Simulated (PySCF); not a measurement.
Gas-phase reaction: SnH2F2 + 2 Cl + 2 H → SnH2Cl2 + 2 HF

Computed with PySCF and rigid-rotor harmonic-oscillator thermochemistry at 1 bar. † marks an energy on the PBE0/def2-TZVP geometry and frequencies; other levels use their own. MP2 freezes the core. Open shells (unrestricted): Cl (multiplicity 2), H (multiplicity 2); the rest are closed-shell singlets. Spin-orbit splitting is ignored; it lowers the true energy and changes the entropy of Cl. Sn: scalar-relativistic def2 core potential, no spin-orbit coupling. SnH2F2, SnH2Cl2: computed as isolated molecules; such fragments, hydroxides, amides, oligomers or adducts are transient or little studied in the gas. MP2 isn't extrapolated to the basis-set limit.

| level | ΔH°(298 K), kJ |
|---|---|
| BLYP/def2-TZVP† | ? |
| MP2/def2-SVP† | -832 |
| MP2/def2-TZVPP† | -918 |
| PBE0/def2-SVP† | ? |
| PBE0/def2-TZVP | ? |
| r2SCAN/def2-TZVP† | -894 |
| LDA/def2-TZVP† | -1020 |

Question: Complete the blanks.

Answer: 
- BLYP/def2-TZVP†, ΔH°(298 K), kJ: -860
- PBE0/def2-SVP†, ΔH°(298 K), kJ: -886
- PBE0/def2-TZVP, ΔH°(298 K), kJ: -897
